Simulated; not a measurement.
## Hyperfine shifts in NaLi2MnPCO7 from spin-polarised DFT

Aim: the shifts that the unpaired electrons of Mn give to the NMR lines of 7Li, 31P and 23Na in NaLi2MnPCO7 at 330 K.

Program: an electronic-structure code. Level of theory: DFT, PBEsol+U, plane-wave PAW, default files (PAW set soft_2), collinear spin, scalar-relativistic. Results are calculated unless marked as measured.

**1. Starting point**

The cell holds 26 atoms: 2 Mn, 2 P, 2 Na, 14 O, 2 C and 4 Li. Cell: a = 5.129 Å, b = 6.701 Å, c = 8.709 Å, α = 91.7°, β = 92.0°, γ = 90.6°.

The cell is a computed entry of the Materials Project; it need not be the form that is stable at ambient conditions. The atoms were relaxed beforehand at this level of theory at fixed cell, with all moments parallel.

**2. All moments parallel**

The hyperfine field is read from the state with all Mn moments parallel, which stands for the saturated paramagnet. A Hubbard U holds the open shell closer to the ion than the plain functional does, which changes how much spin reaches the ligands.

Input file input.yaml:

```yaml
crystal:
  lattice:
    - [5.129429772, 0.0, 0.0]
    - [-0.0726168716, 6.7005910718, 0.0]
    - [-0.2974209796, -0.2638332053, 8.7000863562]
  atoms:
    - { symbol: Mn, position: [0.7822691791, 0.7474461923, 0.6505241768], spin: 5.0 }
    - { symbol: Mn, position: [0.2259201332, 0.236221621, 0.3457282376], spin: 5.0 }
    - { symbol: P, position: [0.2919069904, 0.7466824276, 0.4208615639] }
    - { symbol: P, position: [0.7221971962, 0.2393536456, 0.5777629343] }
    - { symbol: Na, position: [0.7509899595, 0.4944974538, 0.2479152891] }
    - { symbol: Na, position: [0.7370090181, 0.2359836153, 0.910427101] }
    - { symbol: O, position: [0.647529989, 0.7842694535, 0.1067153535] }
    - { symbol: O, position: [0.0316719285, 0.2559973579, 0.1039938032] }
    - { symbol: O, position: [0.4620484594, 0.2530524386, 0.1266195564] }
    - { symbol: O, position: [0.1826474163, 0.916113326, 0.3176433364] }
    - { symbol: O, position: [0.2059947121, 0.5497635906, 0.337477666] }
    - { symbol: O, position: [0.5956993637, 0.7630089668, 0.4313639481] }
    - { symbol: O, position: [0.8096779017, 0.2171749554, 0.4097894827] }
    - { symbol: O, position: [0.1919616264, 0.7629454992, 0.5874423754] }
    - { symbol: O, position: [0.4161460193, 0.2420609178, 0.5762132707] }
    - { symbol: O, position: [0.8356241855, 0.4319474271, 0.6595415084] }
    - { symbol: O, position: [0.8256552933, 0.0657724895, 0.6759206933] }
    - { symbol: O, position: [0.5655425603, 0.753944215, 0.8538059915] }
    - { symbol: O, position: [0.9792587572, 0.7727915156, 0.9432016519] }
    - { symbol: O, position: [0.2696646232, 0.2600111555, 0.8908245168] }
    - { symbol: C, position: [0.2535382844, 0.2579378163, 0.0391650062] }
    - { symbol: C, position: [0.7339331647, 0.7704405435, 0.9683077365] }
    - { symbol: Li, position: [0.2617131725, 0.8005774191, 0.09483978] }
    - { symbol: Li, position: [0.7813943187, 0.9466938816, 0.2904873677] }
    - { symbol: Li, position: [0.2211008782, 0.4590386856, 0.7191579685] }
    - { symbol: Li, position: [0.2189038689, 0.0362723897, 0.7142696841] }
magnetization:
  spin_polarized: true
kpoints:
  mp_grid: { grid: [4, 3, 3] }
scf:
  lower_state_search: "off"
  occupations: { method: fermi_dirac, width: 0.02 }
hamiltonian:
  xc: pbesol
  hubbard: [{ species: Mn, l: d, u_eff: 3 }]
output:
  efg:
    contact_densities: true
    quadrupole_moments_barn: { Mn: 0.33, Na: 0.104, O: -0.02558, Li: -0.0401 }
  forces: false
  write_density: true
  write_potential: true
  elf: true
  volumetric_format: npy
```

On the command line:

```bash
dft run input.yaml --threads 8 --pin off --max-ram 16384MiB --backend cpu --events-out ev --progress --plain --runs-dir out
```

Numbers of over 12 decimals in the logs are rounded to 6 here.

Output:

```text
[a pick of lines, long numbers rounded; other set-up, energy and force rows are left out]
Functional definition: PBEsol
Crystal: 26 atoms, lattice volume = 299.024 Å³
Basis set: ecut = 420 eV, 5857 PW (Γ)
Symmetry: 1 space group operations
Magnetic group: BNS 1.1 (UNI 1), of the structure as read, at distance tolerance 6.7e-5 Å
k-points: 19 of 36 (time reversal used)
Functional: x = pbesol(κ = 0.804, μ = 0.123457), c = pbesol(β = 0.046)
SCF iter   1: F=—  HF=-21375.417386 eV  |F-HF|=—  |Δ(HF+E_count)|=         —  Δρ=3.00e-1 (↑9.29e-2 ↓3.00e-1)  dr2=5.98e2  dr2_m=3.68e1  M=2.674 μB ∫|m|=3.035 μB  β_m=0.30  ethr=3.10e-3  ⟨swp⟩=6.6  Hψ=18474  notcnv=0  defer=188
preconditioner: auto → Kerker (q_TF=auto, 2.463 Å⁻¹)  [metal: Δε(μ)=0.011 eV  Ē_g=15.019 eV  σ=0.020 eV  W_gap=0.13  n_scr=76 (ndim 8)  ℏωp=23.7 eV  f_vac=0.000  D(μ)=14.08/eV (n_scr^D=124)]
SCF iter   2: F=—  HF=-21350.737963 eV  |F-HF|=—  |Δ(HF+E_count)|=    2.47e1  Δρ=6.32e-2 (↑6.32e-2 ↓5.66e-2)  dr2=3.12e1  dr2_m=1.89e-1  M=10.000 μB ∫|m|=10.007 μB  β_m=0.30  ethr=3.10e-3  ⟨swp⟩=6.0  Hψ=12547  notcnv=0  defer=827
preconditioner: auto → Resta (q_TF=auto, 2.463 Å⁻¹)  ε∞=3.3  [insulator: Δε(μ)=2.123 eV  Ē_g=15.237 eV  σ=0.020 eV  W_gap=1.00  n_scr=76 (ndim 8)  ℏωp=23.3 eV  f_vac=0.000  D(μ)=0.00/eV (n_scr^D=0)  ε∞_Penn≈3.3]
SCF iter   3: F=—  HF=-21343.461606 eV  |F-HF|=—  |Δ(HF+E_count)|=    7.28e0  Δρ=3.33e-2 (↑3.14e-2 ↓3.33e-2)  dr2=9.72e0  dr2_m=6.89e-2  M=10.000 μB ∫|m|=10.006 μB  β_m=0.30  ethr=3.10e-3  ⟨swp⟩=3.9  Hψ=9006  notcnv=0  defer=813
SCF iter   4: F=—  HF=-21341.677151 eV  |F-HF|=—  |Δ(HF+E_count)|=    1.78e0  Δρ=2.03e-2 (↑1.71e-2 ↓2.03e-2)  dr2=3.34e0  dr2_m=8.69e-2  M=10.000 μB ∫|m|=10.005 μB  β_m=0.46  ethr=3.10e-3  ⟨swp⟩=2.7  Hψ=8211  notcnv=0  defer=808
SCF iter   5: F=—  HF=-21341.362532 eV  |F-HF|=—  |Δ(HF+E_count)|=   3.15e-1  Δρ=7.66e-3 (↑6.51e-3 ↓7.66e-3)  dr2=5.24e-1  dr2_m=2.22e-2  M=10.000 μB ∫|m|=10.010 μB  β_m=0.64  ethr=2.06e-3  ⟨swp⟩=4.0  Hψ=7763  notcnv=0  defer=810
SCF iter   6: F=—  HF=-21341.392167 eV  |F-HF|=—  |Δ(HF+E_count)|=   2.96e-2  Δρ=1.67e-3 (↑1.67e-3 ↓1.45e-3)  dr2=3.60e-2  dr2_m=2.54e-4  M=10.000 μB ∫|m|=10.016 μB  β_m=0.73  ethr=3.24e-4  ⟨swp⟩=4.0  Hψ=7220  notcnv=0  defer=810
SCF iter   7: F=—  HF=-21341.400674 eV  |F-HF|=—  |Δ(HF+E_count)|=   8.51e-3  Δρ=1.10e-3 (↑1.10e-3 ↓1.04e-3)  dr2=1.16e-2  dr2_m=3.33e-5  M=10.000 μB ∫|m|=10.015 μB  β_m=0.68  ethr=2.22e-5  ⟨swp⟩=3.8  Hψ=7412  notcnv=0  defer=810
SCF iter   8: F=—  HF=-21341.401490 eV  |F-HF|=—  |Δ(HF+E_count)|=   8.15e-4  Δρ=3.66e-4 (↑3.53e-4 ↓3.66e-4)  dr2=1.75e-3  dr2_m=1.28e-5  M=10.000 μB ∫|m|=10.015 μB  β_m=0.82  ethr=7.16e-6  ⟨swp⟩=2.7  Hψ=6701  notcnv=0  defer=810
SCF iter   9: F=—  HF=-21341.402827 eV  |F-HF|=—  |Δ(HF+E_count)|=   1.34e-3  Δρ=2.16e-4 (↑2.16e-4 ↓2.08e-4)  dr2=4.61e-4  dr2_m=4.22e-6  M=10.000 μB ∫|m|=10.015 μB  β_m=0.75  ethr=1.08e-6  ⟨swp⟩=3.0  Hψ=6876  notcnv=0  defer=810
SCF iter  10: F=—  HF=-21341.402878 eV  |F-HF|=—  |Δ(HF+E_count)|=   5.10e-5  Δρ=5.09e-5 (↑5.09e-5 ↓4.55e-5)  dr2=3.20e-5  dr2_m=2.61e-7  M=10.000 μB ∫|m|=10.015 μB  β_m=0.74  ethr=2.84e-7  ⟨swp⟩=2.5  Hψ=6373  notcnv=0  defer=810
SCF iter  11: F=—  HF=-21341.402842 eV  |F-HF|=—  |Δ(HF+E_count)|=   3.56e-5  Δρ=2.38e-5 (↑2.38e-5 ↓1.87e-5)  dr2=6.11e-6  dr2_m=1.21e-7  M=10.000 μB ∫|m|=10.015 μB  β_m=0.87  ethr=1.98e-8  ⟨swp⟩=2.7  Hψ=6936  notcnv=0  defer=810
SCF iter  12: F=—  HF=-21341.402847 eV  |F-HF|=—  |Δ(HF+E_count)|=   4.54e-6  Δρ=1.44e-5 (↑1.44e-5 ↓1.39e-5)  dr2=2.19e-6  dr2_m=8.78e-9  M=10.000 μB ∫|m|=10.015 μB  β_m=0.82  ethr=3.77e-9  ⟨swp⟩=2.3  Hψ=6134  notcnv=0  defer=810
SCF iter  13: F=—  HF=-21341.402847 eV  |F-HF|=—  |Δ(HF+E_count)|=   4.16e-7  Δρ=6.79e-6 (↑6.79e-6 ↓6.73e-6)  dr2=4.39e-7  dr2_m=3.20e-9  M=10.000 μB ∫|m|=10.015 μB  β_m=0.70  ethr=1.35e-9  ⟨swp⟩=2.8  Hψ=6167  notcnv=0  defer=810
SCF iter  14: F=-21341.402847 eV  HF=-21341.402847 eV  |F-HF|=5.99e-9  |Δ(HF+E_count)|=   2.17e-8  Δρ=1.57e-6 (↑1.57e-6 ↓1.55e-6)  dr2=2.77e-8  dr2_m=2.70e-10  M=10.000 μB ∫|m|=10.015 μB  ethr=6.17e-11  ⟨swp⟩=17.1  Hψ=23725  notcnv=0
SCF 1 converged in 14 iterations: F = -21341.402847 eV  dr2 = 2.77e-8
SCF converged after 14 iterations
Magnetization: 10.0000 μB (86.0000 up, 76.0000 down)
Absolute magnetization: 10.0150 μB (∫|ρ↑−ρ↓|, with the PAW one-centre terms)
Per-site moments (μB) at R_I (Å): [(4.151721, 0.871067), (4.162450, 0.869501), (0.006616, 0.635167), (0.00607439, 0.638618), (0.000223019, 0.982154), (0.000800488, 0.917982), (0.00273138, 0.536049), (0.016729, 0.531166), (0.014571, 0.533341), (0.018266, 0.645886), (0.020430, 0.635167), (0.023514, 0.643625), (0.022786, 0.638618), (0.021445, 0.641966), (0.018370, 0.647531), (0.020603, 0.640605), (0.021101, 0.640011), (0.014499, 0.535491), (0.00886127, 0.529890), (0.0027668, 0.535368), (0.00139612, 0.531166), (0.00229434, 0.529890), (0.000466301, 0.796309), (0.000348747, 0.827287), (0.000242241, 0.838158), (0.000215404, 0.843970)]
Free energy (F): -21341.402847 eV
Fermi energy:    6.519127 eV
--- PAW observables at the nuclei: V_zz in 10²¹ V/m², potentials from the cell's mean, atoms counted from 1 ---
  atom   1  Mn V_zz =    +4.207126   η = 0.0875   by run symmetry: allowed   C_q = +33.5702 MHz
[...]
atom   8  O  V_zz =   +10.704304   η = 0.8588   by run symmetry: allowed   C_q = -6.6208 MHz
            electrostatic potential = -619.134070 V   contact ρ = 2143.079474 e/Å³   contact ρ_s (e/Å³): all electrons +0.279671, valence +0.314854
  atom   9  O  V_zz =   +10.622012   η = 0.7913   by run symmetry: allowed   C_q = -6.5699 MHz
            electrostatic potential = -619.086727 V   contact ρ = 2143.222659 e/Å³   contact ρ_s (e/Å³): all electrons +0.261299, valence +0.291255
  atom  10  O  V_zz =    +8.535509   η = 0.1515   by run symmetry: allowed   C_q = -5.2794 MHz
            electrostatic potential = -618.955965 V   contact ρ = 2142.349983 e/Å³   contact ρ_s (e/Å³): all electrons +0.401215, valence +0.427448
  atom  11  O  V_zz =    +8.709065   η = 0.0825   by run symmetry: allowed   C_q = -5.3867 MHz
            electrostatic potential = -619.276235 V   contact ρ = 2142.514022 e/Å³   contact ρ_s (e/Å³): all electrons +0.477636, valence +0.505400
  atom  12  O  V_zz =    +8.470048   η = 0.2601   by run symmetry: allowed   C_q = -5.2389 MHz
            electrostatic potential = -619.074407 V   contact ρ = 2142.386551 e/Å³   contact ρ_s (e/Å³): all electrons +0.363137, valence +0.402697
  atom  13  O  V_zz =    +8.122832   η = 0.2464   by run symmetry: allowed   C_q = -5.0241 MHz
            electrostatic potential = -619.057263 V   contact ρ = 2142.694060 e/Å³   contact ρ_s (e/Å³): all electrons +0.448429, valence +0.482822
  atom  14  O  V_zz =    +8.452242   η = 0.0742   by run symmetry: allowed   C_q = -5.2279 MHz
            electrostatic potential = -619.021908 V   contact ρ = 2142.673615 e/Å³   contact ρ_s (e/Å³): all electrons +0.414260, valence +0.446958
  atom  15  O  V_zz =    +8.487893   η = 0.2255   by run symmetry: allowed   C_q = -5.2499 MHz
            electrostatic potential = -618.854007 V   contact ρ = 2142.550068 e/Å³   contact ρ_s (e/Å³): all electrons +0.358773, valence +0.387032
  atom  16  O  V_zz =    +8.891537   η = 0.1276   by run symmetry: allowed   C_q = -5.4996 MHz
            electrostatic potential = -619.057263 V   contact ρ = 2142.310676 e/Å³   contact ρ_s (e/Å³): all electrons +0.461495, valence +0.490394
  atom  17  O  V_zz =    +8.672527   η = 0.0826   by run symmetry: allowed   C_q = -5.3641 MHz
            electrostatic potential = -619.130566 V   contact ρ = 2142.371221 e/Å³   contact ρ_s (e/Å³): all electrons +0.472874, valence +0.502502
  atom  18  O  V_zz =   +10.980520   η = 0.7489   by run symmetry: allowed   C_q = -6.7917 MHz
            electrostatic potential = -619.154373 V   contact ρ = 2143.254154 e/Å³   contact ρ_s (e/Å³): all electrons +0.294179, valence +0.322987
  atom  19  O  V_zz =   +10.831927   η = 0.9695   by run symmetry: allowed   C_q = -6.6998 MHz
            electrostatic potential = -619.250579 V   contact ρ = 2143.022185 e/Å³   contact ρ_s (e/Å³): all electrons +0.132664, valence +0.151684
  atom  20  O  V_zz =   +12.021392   η = 0.8761   by run symmetry: allowed   C_q = -7.4355 MHz
            electrostatic potential = -618.969591 V   contact ρ = 2142.164642 e/Å³   contact ρ_s (e/Å³): all electrons +0.018063, valence +0.024882
  atom  21  C  V_zz =    +2.563013   η = 0.0986   by run symmetry: allowed
            electrostatic potential = -408.158422 V   contact ρ = 860.098969 e/Å³   contact ρ_s (e/Å³): all electrons +0.016657, valence +0.019389
  atom  22  C  V_zz =    +2.508181   η = 0.1081   by run symmetry: allowed
            electrostatic potential = -408.323485 V   contact ρ = 860.093277 e/Å³   contact ρ_s (e/Å³): all electrons +0.030813, valence +0.035126
  atom  23  Li V_zz =    +0.331273   η = 0.9932   by run symmetry: allowed   C_q = -0.3212 MHz
            electrostatic potential = -167.042125 V   contact ρ = 92.957334 e/Å³   contact ρ_s (e/Å³): all electrons +0.003405, valence +0.003346
  atom  24  Li V_zz =    -0.152828   η = 0.7362   by run symmetry: allowed   C_q = +0.1482 MHz
            electrostatic potential = -167.213896 V   contact ρ = 92.936027 e/Å³   contact ρ_s (e/Å³): all electrons +0.001533, valence +0.001516
  atom  25  Li V_zz =    -0.091508   η = 0.9795   by run symmetry: allowed   C_q = +0.0887 MHz
            electrostatic potential = -166.489965 V   contact ρ = 92.835559 e/Å³   contact ρ_s (e/Å³): all electrons -0.000009, valence -0.000042
  atom  26  Li V_zz =    +0.118258   η = 0.9098   by run symmetry: allowed   C_q = -0.1147 MHz
            electrostatic potential = -166.704445 V   contact ρ = 92.862883 e/Å³   contact ρ_s (e/Å³): all electrons +0.000360, valence +0.000323
--- Band table (eV; the first three rows and the last of 38) ---
  k-point 0 ↑: bands = ["-75.3125", "-75.1723", "-45.1122", "-45.0204", "-44.2459", "-44.1861", "-44.1604", "-44.1328", "-44.0243", "-44.0202", "-39.2851", "-39.0987", "-38.8426", "-38.6642", "-17.6727", "-17.3974", "-17.2533", "-17.2293", "-17.1807", "-17.1396", "-17.1202", "-17.0792", "-16.4810", "-16.3306", "-14.4675", "-14.2728", "-14.2323", "-14.1476", "-14.0646", "-13.9694", "-13.9187", "-13.8339", "-13.8196",  [...]
  k-point 1 ↑: bands = ["-75.3125", "-75.1723", "-45.1122", "-45.0204", "-44.2459", "-44.1861", "-44.1604", "-44.1328", "-44.0243", "-44.0202", "-39.2851", "-39.0987", "-38.8426", "-38.6642", "-17.6737", "-17.3985", "-17.2535", "-17.2293", "-17.1753", "-17.1377", "-17.1159", "-17.0851", "-16.4887", "-16.3286", "-14.4633", "-14.2673", "-14.2294", "-14.1444", "-14.0742", "-13.9703", "-13.9195", "-13.8359", "-13.8201",  [...]
  k-point 2 ↑: bands = ["-75.3125", "-75.1723", "-45.1122", "-45.0204", "-44.2459", "-44.1861", "-44.1604", "-44.1328", "-44.0243", "-44.0202", "-39.2851", "-39.0987", "-38.8426", "-38.6642", "-17.6720", "-17.4035", "-17.2483", "-17.2293", "-17.1770", "-17.1390", "-17.1182", "-17.0818", "-16.4399", "-16.3530", "-14.4682", "-14.2697", "-14.2356", "-14.1470", "-14.0500", "-13.9816", "-13.9196", "-13.8464", "-13.8247",  [...]
  k-point 18 ↓: bands = ["-70.3216", "-70.1989", "-45.1113", "-45.0200", "-39.3557", "-39.2859", "-39.2806", "-39.2611", "-39.2437", "-39.1371", "-39.1225", "-39.0975", "-38.8416", "-38.6636", "-17.7301", "-17.3771", "-17.2557", "-17.2454", "-17.1524", "-17.1271", "-17.0914", "-16.9844", "-16.3400", "-16.2848", "-14.4389", "-14.2715", "-14.2304", "-14.1424", "-13.9858", "-13.9606", "-13.8942", "-13.8776", "-13.7131", [...]
Occupation matrices written to <dir>
```

The job ended after 40 s (8 threads of Arm Neoverse V2, shared host; peak memory 2.2 GiB; 5.2 min of CPU time).

The cell holds 10.00 μB on 2 Mn, so S = 2.50. The contact field is B = (2μ₀/3) μB ρ_s, 7.769 T for 1 e/Å³, and A_iso = γB/(2πS) sums over all ions. The valence part leaves out the polarisation of the shells that the files keep in the core (H has none; for Li and Na most or all inner electrons count as valence):

| site | atom | atoms in cell | links to Mn | field (T) | valence part (T) | A_iso (MHz) |
| --- | --- | --- | --- | --- | --- | --- |
| Li(1) | 23 | 1 | 2 Mn through links of 115° (1) and 153° (1) | 0.0265 | 0.0260 | 0.175 |
| Li(2) | 24 | 1 | 2 Mn through links of 88 to 90° (2) and 113° (1) | 0.0119 | 0.0118 | 0.0788 |
| Li(3) | 25 | 1 | 2 Mn through links of 83° (1), 93° (1) and 108° (1) | -6.9e-5 | -3.3e-4 | -4.6e-4 |
| Li(4) | 26 | 1 | 2 Mn through links of 87 to 90° (2) and 109° (1) | 0.00280 | 0.00251 | 0.0185 |
| P(1) | 3 | 1 | 4 Mn through links of 118 to 126° (2), 130° (1) and 144° (1) | 3.25 | 3.19 | 22.5 |
| P(2) | 4 | 1 | 4 Mn through links of 115 to 123° (2) and 132 to 138° (2) | 2.80 | 2.75 | 19.3 |
| Na(1) | 5 | 1 | 3 Mn through links of 81 to 86° (4), 91° (1) and 112° (1) | -0.0187 | -0.0166 | -0.0841 |
| Na(2) | 6 | 1 | 4 Mn through links of 121° (2), 162° (1) and 173° (1) | 0.224 | 0.222 | 1.01 |
| C(1) | 21 | 1 | 1 Mn through links of 92° (2) | 0.129 | 0.151 | 0.554 |
| C(2) | 22 | 1 | 1 Mn through links of 80° (1) and 107° (1) | 0.239 | 0.273 | 1.03 |
| O(1) | 7 | 1 | no Mn within 3.2 Å | 0.162 | 0.213 | -0.375 |
| O(2) | 8 | 1 | bonded to 1 Mn at 2.31 Å | 2.17 | 2.45 | -5.02 |
| O(3) | 9 | 1 | bonded to 1 Mn at 2.30 Å | 2.03 | 2.26 | -4.69 |
| O(4) | 10 | 1 | bonded to 1 Mn at 2.16 Å | 3.12 | 3.32 | -7.20 |
| O(5) | 11 | 1 | bonded to 1 Mn at 2.11 Å | 3.71 | 3.93 | -8.57 |
| O(6) | 12 | 1 | bonded to 1 Mn at 2.11 Å | 2.82 | 3.13 | -6.52 |
| O(7) | 13 | 1 | bonded to 1 Mn at 2.23 Å | 3.48 | 3.75 | -8.05 |
| O(8) | 14 | 1 | bonded to 1 Mn at 2.19 Å | 3.22 | 3.47 | -7.43 |
| O(9) | 15 | 1 | bonded to 1 Mn at 2.20 Å | 2.79 | 3.01 | -6.44 |
| O(10) | 16 | 1 | bonded to 1 Mn at 2.14 Å | 3.59 | 3.81 | -8.28 |
| O(11) | 17 | 1 | bonded to 1 Mn at 2.15 Å | 3.67 | 3.90 | -8.49 |
| O(12) | 18 | 1 | bonded to 1 Mn at 2.12 Å | 2.29 | 2.51 | -5.28 |
| O(13) | 19 | 1 | bonded to 1 Mn at 2.71 Å | 1.03 | 1.18 | -2.38 |
| O(14) | 20 | 1 | no Mn within 3.2 Å | 0.140 | 0.193 | -0.324 |

Spin density in the ac plane at fractional y = 0.236, with atoms of Mn and P and Na and O and C within 0.2 Å of it.

Values in e/Å³, 23 rows by 14 columns, each cell a mean:
```
0.0 0.0 0.0 0.0 0.0 0.0 0.0 0.0 0.0 0.0 0.0 0.0 0.0 0.0
0.0 0.0 0.0 0.0 0.0 0.0 0.0 0.0 0.0 0.0 0.0 0.0 0.0 0.0
0.0 0.0 0.0 0.0 0.0 0.0 0.0 0.0 0.0 0.0 0.0 0.0 0.0 0.0
0.0 0.0 0.0 0.0 0.0 0.0 0.0 0.0 0.0 0.0 0.0 0.0 0.0 0.0
0.0 0.0 0.0 0.0 0.0 0.0 0.0 0.0 0.0 0.0 0.0 0.0 0.0 0.0
0.0 0.0 0.0 0.0 0.0 0.0 0.0 0.0 0.0 0.0 0.0 0.0 0.0 0.0
0.0 0.0 0.0 0.0 0.0 0.0 0.0 0.0 0.0 0.0 0.0 0.0 0.0 0.0
0.0 0.0 0.0 0.0 0.0 0.0 0.0 0.0 0.0 0.0 0.0 0.0 0.0 0.0
0.0 0.0 0.0 0.0 0.0 0.0 0.0 0.0 0.0 0.0 0.0 0.0 0.0 0.0
0.0 0.0 0.0 0.0 0.0 0.0 0.0 0.0 0.0 0.0 0.0 0.0 0.0 0.0
0.0 0.0 0.0 0.0 0.0 0.0 0.0 0.0 0.0 0.0 0.0 0.0 0.0 0.0
0.0 0.0 0.0 0.0 0.0 0.0 0.0 0.0 0.0 0.0 0.0 0.0 0.0 0.0
0.0 0.1 0.3 0.3 0.2 0.1 0.0 0.0 0.0 0.0 0.0 0.0 0.0 0.0
0.0 0.3 1.5 2.5 1.4 0.3 0.1 0.0 0.0 0.0 0.0 0.0 0.0 0.0
0.1 0.8 4.2 7.4 3.6 0.6 0.1 0.0 0.0 0.0 0.0 0.0 0.0 0.0
0.1 0.7 3.2 5.4 2.6 0.5 0.1 0.0 0.0 0.0 0.0 0.0 0.0 0.0
0.1 0.2 0.8 1.1 0.6 0.2 0.0 0.0 0.0 0.0 0.0 0.0 0.0 0.0
0.0 0.0 0.1 0.2 0.1 0.0 0.0 0.0 0.0 0.0 0.0 0.0 0.0 0.0
0.0 0.0 0.0 0.0 0.0 0.0 0.0 0.0 0.0 0.0 0.0 0.0 0.0 0.0
0.0 0.0 0.0 0.0 0.0 0.0 0.1 0.0 0.0 0.0 0.0 0.0 0.0 0.0
0.0 0.0 0.0 0.0 0.0 0.0 0.0 0.0 0.0 0.0 0.0 0.0 0.0 0.0
0.0 0.0 0.0 0.0 0.0 0.0 0.0 0.0 0.0 0.0 0.0 0.0 0.0 0.0
0.0 0.0 0.0 0.0 0.0 0.0 0.0 0.0 0.0 0.0 0.0 0.0 0.0 0.0
```
Columns run along a (5.1 Å), rows up along c (8.7 Å). Atoms in or near the plane, at fractional coordinates: Mn at (0.23, 0.35), P at (0.72, 0.58), Na at (0.74, 0.91), O at (0.03, 0.10), O at (0.46, 0.13), O at (0.81, 0.41), O at (0.42, 0.58), O at (0.27, 0.89), C at (0.25, 0.04).

(Part 1 of 2 ends here.)

[Logs are printed without paths, hosts, clocks, repeated set-up lines and the standing remarks that a program may print on its own settings, such as how far it seeks lower states.]

[Hosts, paths, dates, database ids (printed as entryN), source tags and the programs' standing remarks are cut or masked in the printed files.]
